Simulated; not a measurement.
Constitutional and geometric isomers with formula CH5BSi. Isolated molecules, 0 K electronic values unless said otherwise. One relaxed conformer stands for each flexible species; it need not be the lowest. Strings in code marks are SMILES.

Quantity: electronic energy of isomers of CH5BSi relative to `[H]/B=C\[SiH3]`, in eV. The restricted reference of `B=[SiH]C` is unstable towards unrestricted orbitals.

A: `C=B[SiH3]`
B: `BC=[SiH2]`
C: `B=[SiH]C`

Q: Order them by electronic energy of isomers of CH5BSi relative to `[H]/B=C\[SiH3]` (lowest first) at the level frozen-core CCSD(T) with HF/cc-pVQZ and the correlation energy extrapolated as X^-3 from cc-pVTZ and cc-pVQZ // B3LYP-D3(BJ)/def2-TZVP.

A: B (0.088 eV), A (0.356 eV), C (1.24 eV)
